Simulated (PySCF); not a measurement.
Se(Me)(NH2) (CH₅NSe), SMILES C[Se]N.

Geometry optimised at PBE-D3(BJ)/def2-SVP. Other conformers were not sampled.

Level of theory: TDDFT-CAM-B3LYP/def2-SVPD (PySCF).

Vertical excitations. The molecule is in vacuum. State labels are in the subgroup Cs.

```tsv
state	symmetry	energy (eV)	λ (nm)	f	main pairs
S1	A"	4.56	272	0.000	HOMO→LUMO 77 %
S2	A"	5.57	222	0.004	HOMO→LUMO+1 74 %, HOMO→LUMO 14 %
S3	A"	5.76	215	0.040	HOMO→LUMO+2 87 %
S4	A'	5.97	208	0.008	HOMO−1→LUMO 90 %
S5	A'	6.70	185	0.041	HOMO→LUMO+3 98 %
S6	A"	6.96	178	0.017	HOMO→LUMO+4 87 %
S7	A'	7.10	175	0.019	HOMO−1→LUMO+1 65 %, HOMO−1→LUMO+2 17 %, HOMO−1→LUMO+4 11 %
S8	A"	7.35	169	0.024	HOMO→LUMO+5 72 %, HOMO→LUMO+6 11 %
S9	A'	7.53	165	0.061	HOMO−1→LUMO+2 56 %, HOMO−1→LUMO+1 23 %, HOMO−2→LUMO 10 %
S10	A'	7.98	155	0.120	HOMO−2→LUMO 67 %
T1	A"	3.93	315	0	HOMO→LUMO 73 %, HOMO→LUMO+4 14 %
T2	A"	4.95	250	0	HOMO→LUMO+1 40 %, HOMO→LUMO+2 29 %, HOMO→LUMO+5 11 %, HOMO→LUMO+6 8 %
T3	A'	5.45	228	0	HOMO−1→LUMO 83 %
T4	A"	5.55	223	0	HOMO→LUMO+2 54 %, HOMO→LUMO+1 37 %
```
Triplets are in the Tamm–Dancoff approximation, which puts them higher than full response would, so one can lie above its singlet here.
